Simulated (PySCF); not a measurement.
Constitutional and geometric isomers with formula C2H5B. Gas-phase values, no solvent. One relaxed conformer stands for each flexible species; it need not be the lowest. Strings in code marks are SMILES.

The S1–T1 gap (TDA) from two functionals at the same geometries (PBE0-D4/def2-TZVP), both in PySCF: PBE-D3(BJ)/def2-TZVP and B3LYP-D3(BJ)/def2-TZVP. B3LYP has the VWN-RPA correlation part, as in Gaussian. Excitations are Tamm–Dancoff values on a coarser integration grid. The basis has no diffuse functions, so Rydberg states are missing or too high.

| species | PBE-D3(BJ)/def2-TZVP (eV) |
|---|---|
| `B1CC1` | 0.70 |
| `[H]/B=C/C` | 0.48 |
| `C=CB` | 1.13 |
| `C=BC` | 0.44 |

Task: What does B3LYP-D3(BJ)/def2-TZVP give for each?

Result: 
- `B1CC1`: 0.62
- `[H]/B=C/C`: 0.41
- `C=CB`: 1.64
- `C=BC`: 0.38
Over these rows, drawn at random from the members with no instability flagged (it was tested for open shells, ions and some series alone), PBE minus B3LYP-D3(BJ): mean -0.08 eV, from -0.51 eV to +0.08 eV.
